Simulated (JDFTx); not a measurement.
HfCd(001) slab cut from bulk HfCd (space group P4/nmm, indices of the conventional cell, lattice of the Materials Project entry mp-1007758, not re-optimised): 4 atoms in 4 planes, a 1x1 cell of 9.29 Å² (|a| = 3.047, |b| = 3.047 Å), 7.0 Å between the outermost planes, Hf outermost, slab composition Hf2Cd2, cell height 23.0 Å, 8×8×1 k mesh, Fermi smearing 0.01 Ha, no spin polarisation. Whether this polymorph is the ambient one wasn't checked. Neither spin polarisation nor a larger cell was tried.

Method: PBE, GBRV ultrasoft potentials, plane waves to 20/100 Ha, in a modified build of JDFTx. Vacuum. The outer atoms relax from bulk positions, keeping the cell's symmetry; the lattice is not PBE's own optimum in this code, and that strain can shift the moves by a few hundredths of an ångström. Input:

```
lattice \
  5.7584868305 0.0000000000 0.0000000000 \
  0.0000000000 5.7584868305 0.0000000000 \
  0.0000000000 0.0000000000 43.4637008664
coords-type Lattice
ion Cd 0.0000000000 0.5000000000 -0.0488120100 0
ion Cd 0.5000000000 0.0000000000 0.0488120100 0
ion Hf 0.5000000000 0.0000000000 -0.1520330970 1
ion Hf 0.0000000000 0.5000000000 0.1520330970 1
ion-species pseudo/cd_pbe_v1.upf
ion-species pseudo/hf_pbe_v1.upf
elec-cutoff 20 100
elec-ex-corr gga-PBE
coulomb-interaction Slab 001
coulomb-truncation-embed 0 0 0
kpoint-folding 8 8 1
elec-smearing Fermi 0.01
lcao-params 10
elec-n-bands 34
electronic-scf nIterations 100 energyDiffThreshold 1e-07
ionic-minimize nIterations 10 energyDiffThreshold 1e-5 knormThreshold 4e-4
dump-name vac.$VAR
dump End State Ecomponents EigStats BandEigs Forces ElecDensity IonicPositions Fillings Kpoints Dtot
```

Question: How far do the free atoms of the upper face move along the normal, and how much energy is released?

Answer: Hf (atom 4) -0.10 Å (positive: outward). The free energy falls by 0.047 eV per cell, 41 mJ/m².
